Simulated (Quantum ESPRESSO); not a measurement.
# Electric field gradients in Ba2CdMoO6

```
CELL_PARAMETERS angstrom
      0.00000     4.23742     4.23742
      4.23742     0.00000     4.23742
      4.23742     4.23742     0.00000
ATOMIC_POSITIONS crystal
  Ba 0.25000 0.25000 0.25000
  Ba 0.75000 0.75000 0.75000
  Cd 0.50000 0.50000 0.50000
  Mo 0.00000 0.00000 0.00000
  O  0.76995 0.23005 0.23005
  O  0.23005 0.76995 0.76995
  O  0.23005 0.76995 0.23005
  O  0.76995 0.23005 0.76995
  O  0.23005 0.23005 0.76995
  O  0.76995 0.76995 0.23005
```
The cell comes from the Materials Project (a computed structure). It is Ba2CdMoO6 in Fm-3m; whether this form has been observed was not checked. Stability against distortions was not tested. Forces on the atoms reach 0.47 eV/Å at this level. The run has no spin polarisation.

Principal values are ordered |Vxx| ≤ |Vyy| ≤ |Vzz|, η = (Vxx − Vyy)/Vzz, and C_Q = eQVzz/h is given by its size. Cores are frozen. Against all-electron runs on small test molecules, this scheme's |Vzz| missed by −2 to +6 % on O. Static lattice: thermal averaging is not included.

Quadrupole moments taken as inputs (sizes, barn, from the tables of PySCF and pymatgen): ¹³⁷Ba 0.245, ⁹⁵Mo 0.022, ¹⁷O 0.0256.

### Question
What do the calculations give at each independent site (field gradients by a PBE PAW density (pw.x of a modified build of Quantum ESPRESSO, JTH datasets) with the all-electron reconstruction of Petrilli and co-workers, 22.5 Ha, k-mesh 5×5×5 through Γ)?

### Answer
```csv
site,site symmetry,Vzz (10²¹ V/m²),η_Q,∣C_Q∣ (MHz)
"Ba (atoms 1, 2)",-43m,0,–,0 (¹³⁷Ba)
Cd (atom 3),m-3m,0,–,–
Mo (atom 4),m-3m,0,–,0 (⁹⁵Mo)
"O (atoms 5, 6, 7, 8, 9, 10)",4mm,2.78,0.00,1.72 (¹⁷O)
```
